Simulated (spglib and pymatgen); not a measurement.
CoH8(BrO2)2: one structure

Space group P2₁/c (No. 14); a = 6.1224 Å, b = 7.5958 Å, c = 8.6524 Å, α = γ = 90.00°, β = 110.28°

```tsv
atom	site	symmetry	x	y	z
Co	2a	-1	0.0000	0.0000	0.0000
H	4e	1	0.6312	0.2017	0.0034
H	4e	1	0.6165	0.3177	0.3205
H	4e	1	0.1093	0.0710	0.3328
H	4e	1	0.0960	0.4314	0.2149
Br	4e	1	0.3013	0.2699	0.0758
O	4e	1	0.2715	0.8162	0.0654
O	4e	1	0.0083	0.9980	0.2414
```

Question: List the spots of the zero-order Laue zone for the beam along [1 -1 0].

Answer: one of each Friedel pair, out to 0.63 1/Å (kinematic intensities, thin crystal, no double diffraction; above 0.5 % of the strongest):

```json
[
 {"hkl": "110", "g (1/Å)": "0.218", "d (Å)": "4.581", "I (%)": "26"},
 {"hkl": "1 1 -1", "g (1/Å)": "0.219", "d (Å)": "4.566", "I (%)": "13"},
 {"hkl": "002", "g (1/Å)": "0.246", "d (Å)": "4.058", "I (%)": "45"},
 {"hkl": "111", "g (1/Å)": "0.279", "d (Å)": "3.587", "I (%)": "7.9"},
 {"hkl": "1 1 -2", "g (1/Å)": "0.280", "d (Å)": "3.566", "I (%)": "15"},
 {"hkl": "1 1 -3", "g (1/Å)": "0.374", "d (Å)": "2.676", "I (%)": "8.7"},
 {"hkl": "220", "g (1/Å)": "0.437", "d (Å)": "2.290", "I (%)": "100"},
 {"hkl": "2 2 -2", "g (1/Å)": "0.438", "d (Å)": "2.283", "I (%)": "46"},
 {"hkl": "113", "g (1/Å)": "0.478", "d (Å)": "2.090", "I (%)": "5.0"},
 {"hkl": "221", "g (1/Å)": "0.485", "d (Å)": "2.061", "I (%)": "3.9"},
 {"hkl": "2 2 -3", "g (1/Å)": "0.488", "d (Å)": "2.050", "I (%)": "3.0"},
 {"hkl": "004", "g (1/Å)": "0.493", "d (Å)": "2.029", "I (%)": "5.4"},
 {"hkl": "2 2 -4", "g (1/Å)": "0.561", "d (Å)": "1.783", "I (%)": "22"},
 {"hkl": "114", "g (1/Å)": "0.592", "d (Å)": "1.690", "I (%)": "7.0"},
 {"hkl": "1 1 -5", "g (1/Å)": "0.594", "d (Å)": "1.684", "I (%)": "2.7"},
 {"hkl": "3 3 -1", "g (1/Å)": "0.632", "d (Å)": "1.582", "I (%)": "4.9"}
]
```

The structure is the DFT-relaxed one (GGA, GGA+U or r2SCAN) of Materials Project entry mp-23965. (spglib and pymatgen; tolerance 0.01 Å.)
